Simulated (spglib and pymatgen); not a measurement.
Given:

```
CELL_PARAMETERS angstrom
     13.95811     0.00000     0.00000
      0.00000     6.32345     0.00000
      0.00000     0.00000     6.20156
ATOMIC_POSITIONS crystal
  Ce 0.20110 0.98611 0.75000
  Ce 0.79890 0.01389 0.25000
  Ce 0.20110 0.51389 0.25000
  Ce 0.79890 0.48611 0.75000
  Sn 0.30458 0.48132 0.75000
  Sn 0.69542 0.51868 0.25000
  Sn 0.30458 0.01868 0.25000
  Sn 0.69542 0.98132 0.75000
  Sn 0.56129 0.60649 0.75000
  Sn 0.43871 0.39351 0.25000
  Sn 0.56129 0.89351 0.25000
  Sn 0.43871 0.10649 0.75000
  Sn 0.00347 0.75000 0.50000
  Sn 0.99653 0.25000 0.50000
  Sn 0.99653 0.25000 0.00000
  Sn 0.00347 0.75000 0.00000
  Pd 0.11630 0.48802 0.75000
  Pd 0.88370 0.51198 0.25000
  Pd 0.11630 0.01198 0.25000
  Pd 0.88370 0.98802 0.75000
  Pd 0.40690 0.75000 0.50000
  Pd 0.59310 0.25000 0.50000
  Pd 0.59310 0.25000 0.00000
  Pd 0.40690 0.75000 0.00000
```

Question: Determine the space group and list the independent atoms.

Answer: Orthorhombic, point group mmm, Pearson symbol oP24; the primitive cell holds 24 atoms. Sites, in one of the equivalent choices of origin:

Space group Pbcm (No. 57); a = 13.9581 Å, b = 6.3235 Å, c = 6.2016 Å, α = β = γ = 90.00°

| atom | site | symmetry | x | y | z |
|---|---|---|---|---|---|
| Ce | 4d | ..m | 0.2011 | 0.5139 | 0.2500 |
| Sn | 4d | ..m | 0.3046 | 0.0187 | 0.2500 |
| Sn | 4d | ..m | 0.4387 | 0.3935 | 0.2500 |
| Sn | 4c | 2.. | 0.0035 | 0.7500 | 0.0000 |
| Pd | 4d | ..m | 0.1163 | 0.0120 | 0.2500 |
| Pd | 4c | 2.. | 0.5931 | 0.2500 | 0.0000 |

Structure: Materials Project mp-1191226, relaxed with DFT. (spglib and pymatgen; tolerance 0.01 Å.)
